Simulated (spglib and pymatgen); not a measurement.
**Eu2TiO4: one structure**

Eu$_{2}$TiO$_{4}$: tetragonal, a = 3.8889 Å, b = 3.8889 Å, c = 12.3567 Å, α = 90.00°, β = 90.00°, γ = 90.00°.

### Question
Compute d for (111) and (3 -1 2) and their interplanar angle.

### Answer
d(111) = 2.684 Å, d(3 -1 2) = 1.206 Å, angle between normals 61.9°; both lie in the zone [3 1 -4].

### Question
Give the spacings of the planes (3 3 -1) and (130) and the angle between them.

### Answer
d(3 3 -1) = 0.914 Å, d(130) = 1.230 Å, angle between normals 26.9°; both lie in the zone [3 -1 6].

### Question
Give the spacings of the planes (3 -2 0) and (2 -1 3) and the angle between them.

### Answer
d(3 -2 0) = 1.079 Å, d(2 -1 3) = 1.602 Å, angle between normals 23.9°; both lie in the zone [-6 -9 1].

Structure: Materials Project mp-1025200, relaxed with DFT. By spglib and pymatgen, symprec 0.01 Å.
